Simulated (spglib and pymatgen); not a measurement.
**LaSbTe: one structure**

A powder of LaSbTe is tetragonal.

Simulated powder pattern, Ag Kα, λ = 0.560885 Å (kinematic, ideal powder, no thermal factors, no anomalous dispersion; the 18 strongest lines at most, above 1 %, up to 2θ = 30°):

```
2θ (°)  I/Imax (%)
------  ----------
9.84            15
9.91            46
10.32           20
10.84          100
12.26           87
12.32           54
14.61           62
16.81           12
17.69           40
18.11           16
19.15           32
20.72           23
21.22           17
23.02           18
23.35           15
23.44           24
24.15           26
25.86           19
```

Problem. Assign Miller indices and find the cell.

Solution. Centring P, a = b = 4.4099 Å, c = 9.7400 Å, α = β = γ = 90.00°. Lines: 9.84° (102), 9.91° (003), 10.32° (110), 10.84° (111), 12.26° (112), 12.32° (103), 14.61° (200), 16.81° (114), 17.69° (203), 18.11° (105), 19.15° (213), 20.72° (220), 21.22° (106), 23.02° (223), 23.35° (215), 23.44° (311), 24.15° (312), 25.86° (216). The structure behind the pattern has space group P4/nmm, origin choice 1 (No. 129); the lines alone need not fix it.

The structure is the DFT-relaxed one (GGA, GGA+U or r2SCAN) of Materials Project entry mp-1018747. Analysis: spglib and pymatgen, 0.01 Å.
